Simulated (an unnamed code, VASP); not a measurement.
# Si2NiPt (random alloy of the MnP-type NiSi-PtSi line, x = 0.5) in two plane-wave programs, part 2 of 2

Aim: how closely do two programs agree when they are given the same cell, functional and k mesh? Of the first pair: The structure shown is the start of the unnamed-code relaxation below; VASP solves that cell, so the two are compared at the walk's first step.

VASP 6.6.1 and the unnamed code.

So far: Set-up; the unnamed code: relaxation, PBE.

### 3. VASP: single point, PBE, start cell, pair 1

Level of this step: PBE, no spin polarisation; plane waves and PAW (Pt, Ni, Si) (VASP).

The same cell, functional, mesh and smearing now go to VASP, with its own data sets.

Lines of VASP's logs that name or quote its potential files are left out.

The input, INCAR:

```
SYSTEM = Si2NiPt
PREC = Accurate
ENCUT = 520
EDIFF = 1E-06
NELM = 120
ISMEAR = -1
SIGMA = 0.1
LREAL = Auto
ALGO = Normal
GGA = PE
NBANDS = 272
LASPH = .TRUE.
LORBIT = 11
LWAVE = .FALSE.
LCHARG = .FALSE.
ISIF = 2
GGA_COMPAT = .FALSE.
KPAR = 8
```

The input, POSCAR:

```
Si2NiPt
1.0
   10.8500000000      0.0000000000      0.0000000000
    0.0000000000      6.9800000000      0.0000000000
    0.0000000000      0.0000000000     11.6300000000
Pt Ni Si
16 16 32
Direct
    0.0068940092      0.1232521490      0.0928374893
    0.0055576037      0.1230372493      0.5935425623
    0.4957142857      0.8766762178      0.4076870163
    0.2556221198      0.6258166189      0.1577730009
    0.2423686636      0.8741260745      0.8451676698
    0.7473917051      0.3737249284      0.3458641445
    0.9968387097      0.3767048711      0.4043680138
    0.7542119816      0.1271203438      0.1546087704
    0.7497327189      0.3696848138      0.8458813414
    0.9990967742      0.3759742120      0.9041874463
    0.5048755760      0.6253868195      0.0938779020
    0.7472442396      0.8756733524      0.3449183147
    0.7579262673      0.6262607450      0.1560791058
    0.5079354839      0.6195702006      0.5926397248
    0.7477603687      0.8822349570      0.8433190026
    0.7533732719      0.6269484241      0.6557007739
    0.2441198157      0.3774785100      0.3397936371
    0.4993179724      0.3728223496      0.4068013758
    0.2534377880      0.1291833811      0.1527085125
    0.2443778802      0.3742263610      0.8446603611
    0.4948294931      0.3738538682      0.9050730868
    0.2523410138      0.1230802292      0.6562338779
    0.0041198157      0.6267765043      0.0942734308
    0.2454470046      0.8717335244      0.3431470335
    0.0041935484      0.6275071633      0.5942906277
    0.4965161290      0.8771776504      0.9058727429
    0.2535299539      0.6255300860      0.6569561479
    0.5032718894      0.1251146132      0.0926827171
    0.5038525346      0.1227793696      0.5959415305
    0.7554930876      0.1244842407      0.6552106621
    0.9955299539      0.8680229226      0.4080395529
    0.9961843318      0.8743553009      0.9085382631
    0.0889124424      0.1238968481      0.2952536543
    0.1584700461      0.3745128940      0.0417884781
    0.4105806452      0.3766762178      0.2048065348
    0.3416129032      0.1275787966      0.4575580396
    0.0874377880      0.1256733524      0.7961478934
    0.1618709677      0.3744555874      0.5417712812
    0.4091244240      0.3798567335      0.7067927773
    0.3383317972      0.1255444126      0.9603095443
    0.0881105991      0.6285959885      0.2941788478
    0.1599539171      0.8764040115      0.0431728289
    0.4125898618      0.8793553009      0.2104557180
    0.3369308756      0.6208595989      0.4558297506
    0.0898709677      0.6253438395      0.7921496131
    0.1611981567      0.8753438395      0.5452364574
    0.4127096774      0.8755300860      0.7060533104
    0.3383225806      0.6262034384      0.9568271711
    0.5890138249      0.1250859599      0.2909372313
    0.6610783410      0.3774212034      0.0418228719
    0.9111520737      0.3712464183      0.2066294067
    0.8365161290      0.1282091691      0.4574032674
    0.5872258065      0.1265759312      0.7946603611
    0.6593456221      0.3764899713      0.5413327601
    0.9119815668      0.3751289398      0.7063800516
    0.8393087558      0.1274928367      0.9579879622
    0.5892534562      0.6246561605      0.2933276010
    0.6584331797      0.8735243553      0.0415907137
    0.9109585253      0.8741547278      0.2075494411
    0.8391797235      0.6278366762      0.4570679278
    0.5871520737      0.6259025788      0.7941702494
    0.6628755760      0.8746848138      0.5422441960
    0.9115391705      0.8756876791      0.7071797077
    0.8393732719      0.6283237822      0.9573430782
```

The input, KPOINTS:

```
Automatic mesh
0
Gamma
2 3 2
0 0 0
```

PAW data sets: Pt, Ni and Si (PBE family, release 64).

Started as:

```sh
mpirun -np 8 vasp_std
```

Numbers of over 12 decimals in the logs are rounded to 6 here.

Output:

```text
[banner, memory and clock lines left out]
running    8 mpi-ranks, on    1 nodes
[...]
|                                                                             |
|           W    W    AA    RRRRR   N    N  II  N    N   GGGG   !!!           |
|           W    W   A  A   R    R  NN   N  II  NN   N  G    G  !!!           |
|           W    W  A    A  R    R  N N  N  II  N N  N  G       !!!           |
|           W WW W  AAAAAA  RRRRR   N  N N  II  N  N N  G  GGG   !            |
|           WW  WW  A    A  R   R   N   NN  II  N   NN  G    G                |
|           W    W  A    A  R    R  N    N  II  N    N   GGGG   !!!           |
|                                                                             |
|     For optimal performance we recommend to set                             |
|       NCORE = 2 up to number-of-cores-per-socket                            |
|     NCORE specifies how many cores store one orbital (NPAR=cpu/NCORE).      |
|     This setting can greatly improve the performance of VASP for DFT.       |
|     The default, NCORE=1 might be grossly inefficient on modern             |
|     multi-core architectures or massively parallel machines. Do your        |
|     Unfortunately you need to use the default for GW and RPA                |
|     calculations (for HF NCORE is supported but not extensively tested      |
|     yet).                                                                   |
|                                                                             |

 LDA part: xc-table for (Slater+PW92), standard interpolation
 POSCAR, INCAR and KPOINTS ok, starting setup
[...]
entering main loop
       N       E                     dE             d eps       ncg     rms          rms(c)
DAV:   1     0.384047207595E+04    0.38405E+04   -0.18618E+05  4352   0.173E+03
DAV:   2     0.191321348647E+03   -0.36492E+04   -0.34511E+04  4352   0.431E+02
DAV:   3    -0.364791939975E+03   -0.55611E+03   -0.49111E+03  4632   0.162E+02
DAV:   4    -0.428509971515E+03   -0.63718E+02   -0.61554E+02  5768   0.528E+01
[...]
DAV:  23    -0.393476833291E+03    0.14526E-04   -0.37750E-05  5440   0.605E-02    0.284E-02
DAV:  24    -0.393476827219E+03    0.60716E-05   -0.11355E-05  4896   0.196E-02    0.974E-03
DAV:  25    -0.393476827273E+03   -0.54129E-07   -0.43998E-06  3432   0.149E-02
   1 F= -.39347683E+03 E0= -.39322651E+03  d E =-.500640E+00
```

Parts of OUTCAR (step 3):

```text
  Total       11.7496824     18.6156848     17.6207861     -0.7852196     -2.2592871     -0.8157677
  in kB       21.3733124     33.8629448     32.0531700     -1.4283573     -4.1097664     -1.4839258
  external PRESSURE =      29.0964758 kB  Pullay stress =       0.0000000 kB

 POSITION                                       TOTAL-FORCE (eV/Angst)
 -----------------------------------------------------------------------------------
      0.07480      0.86030      1.07970         0.099486     -0.360997      0.364759
      0.06030      0.85880      6.90290        -0.487734     -0.175833      0.333924
      5.37850      6.11920      4.74140        -0.454773      0.217792     -0.258110
      2.77350      4.36820      1.83490        -1.179655      0.110554      0.008957
      2.62970      6.10140      9.82930         0.630540      0.165418     -0.249303
      8.10920      2.60860      4.02240        -0.835686      0.385180      0.105435
     10.81570      2.62940      4.70280         0.680392      0.301853      0.128798
      8.18320      0.88730      1.79810        -0.856611     -0.246174     -0.445931
      8.13460      2.58040      9.83760        -1.060937      0.294935     -0.266446
     10.84020      2.62430     10.51570         0.269722      0.656506      0.203455
      5.47790      4.36520      1.09180        -0.044193      0.189966     -0.584242
      8.10760      6.11220      4.01140         0.629232      0.070320      0.208682
      8.22350      4.37130      1.81520         0.106414     -0.079264     -0.533700
      5.51110      4.32460      6.89240        -1.633485      0.027973     -0.053380
[...]
-----------------------------------------------------------------------------------
    total drift:                               -0.017667      0.004615      0.004492

  FREE ENERGIE OF THE ION-ELECTRON SYSTEM (eV)
  ---------------------------------------------------
  free  energy   TOTEN  =      -393.4768272734 eV

  energy  without entropy=     -392.9761876083  energy(sigma->0) =     -393.22650744

[... 1 further part left out ...]
```

The k-mesh is coarse for a metal.

The run ends at a pressure of 2.91 GPa, with forces up to 2.0 eV/Å.

### 4. Differences

Known differences besides the potentials themselves: the data sets hold 704 valence electrons in the unnamed code (on its default PAW (the set named soft_2) files) and 448 in VASP; the cutoff is 420 eV in the unnamed code and 520 eV in VASP (PREC = Accurate, projectors in real space). Total energies have different zeros and are not compared.

Forces on 10 of the 64 atoms, those with the largest forces and the largest differences (eV/Å; atoms numbered as in POSCAR):

| atom | unnamed code x, y, z | VASP x, y, z |
| --- | --- | --- |
| Pt14 | -1.630, 0.027, -0.057 | -1.633, 0.028, -0.053 |
| Si33 | 1.192, -1.018, -0.082 | 1.183, -1.014, -0.078 |
| Si35 | -0.146, -1.509, 1.246 | -0.145, -1.501, 1.243 |
| Si39 | -0.625, -1.209, 0.839 | -0.621, -1.205, 0.833 |
| Si49 | -1.306, 0.867, -0.393 | -1.296, 0.865, -0.390 |
| Si50 | -0.891, -0.422, -0.649 | -0.874, -0.415, -0.646 |
| Si58 | -0.588, 0.616, -0.600 | -0.572, 0.609, -0.596 |
| Si59 | 1.394, -0.697, 0.537 | 1.386, -0.693, 0.536 |
| Si60 | 0.971, 0.191, 0.852 | 0.952, 0.182, 0.851 |
| Si62 | 0.072, 1.509, 0.672 | 0.074, 1.502, 0.666 |

The forces differ by 6.0 meV/Å r.m.s., which is 1.0 % of the r.m.s. force of 0.584 eV/Å (both taken over all components).

### 5. The unnamed code: relaxation, PBE

This run makes the geometry at which the two programs are then compared. The cell compared in this pair holds 887.12 Å³, against 880.77 Å³ for the pair before.

The structure compared here is the end of the unnamed-code relaxation.

This is the run of step 2 again, met here at its other cell.

### 6. VASP: single point, PBE, relaxed cell, pair 2

The same cell, functional, mesh and smearing now go to VASP, with its own data sets.

INCAR: that of step 3 with these lines changed.

```diff
@@ -2,3 +2,3 @@
 PREC = Accurate
-ENCUT = 520
+ENCUT = 600
 EDIFF = 1E-06
```

The input, POSCAR:

```
Si2NiPt
1.0
   10.8498870000     -0.0206310000      0.0046830000
   -0.0132720000      6.9609900000     -0.0021660000
    0.0050190000     -0.0036090000     11.7459460000
Pt Ni Si
16 16 32
Direct
    0.0067400000      0.1214600000      0.0982300000
    0.0031400000      0.1173100000      0.5982300000
    0.4944500000      0.8827400000      0.4031800000
    0.2479900000      0.6222100000      0.1561700000
    0.2516500000      0.8769700000      0.8453000000
    0.7468100000      0.3775500000      0.3489000000
    0.0074200000      0.3777200000      0.4060100000
    0.7465100000      0.1264000000      0.1511500000
    0.7460100000      0.3731600000      0.8438200000
    0.0061000000      0.3836100000      0.9027600000
    0.4971000000      0.6209900000      0.0933500000
    0.7534900000      0.8750500000      0.3488800000
    0.7524200000      0.6280400000      0.1515500000
    0.4921100000      0.6177300000      0.5962000000
    0.7464100000      0.8788400000      0.8447800000
    0.7502800000      0.6270200000      0.6517600000
    0.2507300000      0.3679300000      0.3489900000
    0.4903200000      0.3703200000      0.4071800000
    0.2553000000      0.1250300000      0.1557800000
    0.2496900000      0.3681300000      0.8429400000
    0.4934500000      0.3640900000      0.9017200000
    0.2537400000      0.1233100000      0.6540800000
    0.0048300000      0.6310100000      0.0951200000
    0.2481500000      0.8766800000      0.3467100000
    0.0104400000      0.6301700000      0.5940300000
    0.4962100000      0.8846100000      0.9018000000
    0.2506900000      0.6272100000      0.6534600000
    0.4979200000      0.1301100000      0.0937900000
    0.4986900000      0.1318600000      0.5938200000
    0.7472500000      0.1304200000      0.6537000000
    0.0047200000      0.8749300000      0.4076200000
    0.0010700000      0.8692400000      0.9058100000
    0.1033000000      0.1161100000      0.2973700000
    0.1721500000      0.3663700000      0.0366500000
    0.4068100000      0.3620700000      0.2180600000
    0.3340800000      0.1273700000      0.4648300000
    0.0946600000      0.1194600000      0.7919900000
    0.1702100000      0.3777200000      0.5466000000
    0.4031100000      0.3616600000      0.7118400000
    0.3417700000      0.1338200000      0.9641700000
    0.0904800000      0.6382100000      0.2937400000
    0.1611800000      0.8774400000      0.0408700000
    0.4028600000      0.8887300000      0.2049500000
    0.3304500000      0.6209500000      0.4564100000
    0.0925100000      0.6330200000      0.7813800000
    0.1670200000      0.8713800000      0.5368300000
    0.4119300000      0.8880700000      0.7048700000
    0.3453500000      0.6108400000      0.9452500000
    0.5787800000      0.1385000000      0.2859000000
    0.6534100000      0.3723400000      0.0351400000
    0.9171800000      0.3857300000      0.2078300000
    0.8353500000      0.1247600000      0.4673700000
    0.5816700000      0.1263400000      0.7818100000
    0.6523600000      0.3639600000      0.5419200000
    0.9137500000      0.3840000000      0.7022900000
    0.8446100000      0.1227800000      0.9567400000
    0.5817000000      0.6153600000      0.2955900000
    0.6488300000      0.8807000000      0.0375400000
    0.9222600000      0.8656900000      0.2167900000
    0.8489300000      0.6299900000      0.4638600000
    0.5782600000      0.6240500000      0.7968700000
    0.6563400000      0.8914900000      0.5466200000
    0.9197200000      0.8628600000      0.7148100000
    0.8466800000      0.6309300000      0.9609400000
```

KPOINTS is that of step 3.

Started as:

```sh
mpirun -np 8 vasp_std
```

Output:

```text
[banner, memory and clock lines left out]
running    8 mpi-ranks, on    1 nodes
[...]
[... a notice as in an earlier step ...]

 LDA part: xc-table for (Slater+PW92), standard interpolation
 POSCAR, INCAR and KPOINTS ok, starting setup
[...]
entering main loop
       N       E                     dE             d eps       ncg     rms          rms(c)
DAV:   1     0.411747088610E+04    0.41175E+04   -0.20421E+05  4352   0.193E+03
DAV:   2     0.246560134803E+03   -0.38709E+04   -0.36697E+04  4352   0.467E+02
DAV:   3    -0.355736176640E+03   -0.60230E+03   -0.53326E+03  4528   0.174E+02
DAV:   4    -0.431763742751E+03   -0.76028E+02   -0.73292E+02  5904   0.583E+01
[...]
DAV:  23    -0.396510413332E+03    0.85504E-05   -0.19452E-05  5120   0.460E-02    0.177E-02
DAV:  24    -0.396510410957E+03    0.23749E-05   -0.72667E-06  4888   0.197E-02    0.104E-02
DAV:  25    -0.396510410220E+03    0.73691E-06   -0.43993E-06  3352   0.184E-02
   1 F= -.39651041E+03 E0= -.39625021E+03  d E =-.520400E+00
```

From OUTCAR (step 6):

```text
  Total       -0.1382893     -0.6887475      0.0492292      0.0488952     -0.0056550      0.0099786
  in kB       -0.2497564     -1.2439074      0.0889101      0.0883068     -0.0102133      0.0180218
  external PRESSURE =      -0.4682513 kB  Pullay stress =       0.0000000 kB

 POSITION                                       TOTAL-FORCE (eV/Angst)
 -----------------------------------------------------------------------------------
      0.07201      0.84499      1.15357         0.004191      0.000809      0.006134
      0.03551      0.81437      7.02654         0.004133      0.006213      0.001364
      5.35503      6.13309      4.73613        -0.005940     -0.002109     -0.006722
      2.68319      4.32552      1.83418         0.013244      0.002348     -0.010400
      2.72298      6.09634      9.92813        -0.007056      0.000686      0.013911
      8.09954      2.61146      4.10084        -0.008787      0.000005      0.003803
      0.07753      2.62769      4.76819        -0.007878     -0.000932     -0.004941
      8.09863      0.86392      1.77862        -0.000788     -0.003011     -0.002667
      8.09341      2.57913      9.91415        -0.006868      0.004184      0.004162
      0.06562      2.66692     10.60297        -0.007827     -0.002200     -0.012438
      5.38571      4.31211      1.09747         0.005111     -0.007643      0.011768
      8.16542      6.07441      4.09956        -0.002111     -0.002014     -0.001663
      8.15610      4.35571      1.78226         0.004775     -0.000988     -0.000472
      5.33413      4.28771      7.00390        -0.000521     -0.000863     -0.000708
[...]
-----------------------------------------------------------------------------------
    total drift:                               -0.011789      0.008060     -0.014283

  FREE ENERGIE OF THE ION-ELECTRON SYSTEM (eV)
  ---------------------------------------------------
  free  energy   TOTEN  =      -396.5104102203 eV

  energy  without entropy=     -395.9900106251  energy(sigma->0) =     -396.25021042

[... 1 further part left out ...]
```

The run ends at a pressure of -0.05 GPa, with forces up to 0.020 eV/Å.

### 7. Comparison

What differs besides the data sets and the points named for the pairs above, as far as they apply: the data sets hold 704 valence electrons in the unnamed code (on its default PAW (the set named soft_2) files) and 448 in VASP; the cutoff is 420 eV in the unnamed code and 600 eV in VASP (PREC = Accurate, projectors in real space). Total energies have different zeros and are not compared.

The two programs side by side:

```csv
quantity,unnamed code,VASP,difference
pressure (GPa),0.00,-0.05,+0.04
```

The largest component of a force difference here is 17 meV/Å.

### 8. Summary of results

| Property | Result |
| --- | --- |
| r.m.s. force difference (single point, PBE, start cell, pair 1) | 1.0 % of the r.m.s. force |
| difference in pressure (single point, PBE, relaxed cell, pair 2) | 0.044 GPa |
| r.m.s. force difference (single point, PBE, relaxed cell, pair 2) | 6.6 meV/Å |

In words: The r.m.s. force difference is 6.6 meV/Å (single point, PBE, relaxed cell, pair 2), within the 12 meV/Å picked in this series as the mark of a large difference. The data sets hold unlike numbers of valence electrons (704 in the unnamed code and 448 in VASP), so part of the differences may come from the potentials. Such differences can come from data sets, numerical settings and the points named under the comparisons, not from the functional's error against experiment.

[Lines on the potential files, build, host, timing and source positions are cut from VASP's logs without a mark.]

[Logs are printed without paths, hosts, clocks, repeated set-up lines and the standing remarks that a program may print on its own settings, such as how far it seeks lower states.]

[Hosts, paths, dates, database ids (printed as entryN), source tags and the programs' standing remarks are cut or masked in the printed files.]

[VASP runs that did not converge can be left out without a line of their own.]
